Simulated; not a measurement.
Complexes with [GeH4] (SMILES), at minima found by a random search and relaxed with B3LYP-D3(BJ)/def2-TZVP or GFN2-xTB; rigid monomers, counterpoise for basis-set methods; #1 marks a second minimum. Elements past Kr take the def2 small-core potentials, without spin–orbit coupling.

Comparison levels: MP2/CBS(aug-cc-pVDZ, aug-cc-pVTZ) + ΔCCSD(T)/aug-cc-pVDZ for [GeH4] ··· NC=O, [GeH4] ··· CN #1; MP2/CBS(def2-TZVPPD, def2-QZVPPD) + ΔCCSD(T)/def2-TZVPPD for [GeH4] ··· I, Cl ··· [GeH4] #1. Frozen inner cores. CBS: X⁻³ on the correlation energy. It is one level among others.

Programs: unnamed code, MOPAC, PySCF.

| system | CAM-B3LYP-D3(BJ)/def2-TZVPPD | BHLYP-D4/def2-TZVPPD | PM7 | SVWN5/def2-TZVPPD | comparison level |
|---|---|---|---|---|---|
| [GeH4] ··· I | -1.08 | -1.15 | -0.99 | -1.65 | ___ |
| [GeH4] ··· NC=O | -2.59 | -2.88 | -1.60 | -3.79 | -2.65 |
| Cl ··· [GeH4] #1 | -1.20 | -1.13 | -1.53 | -2.52 | ___ |
| [GeH4] ··· CN #1 | -1.34 | -1.37 | -1.15 | -2.70 | -1.33 |

Question: Values are the interaction energy in kcal/mol. What belongs in the gaps?

Answer: 
- [GeH4] ··· I, comparison level: -0.91
- Cl ··· [GeH4] #1, comparison level: -0.98
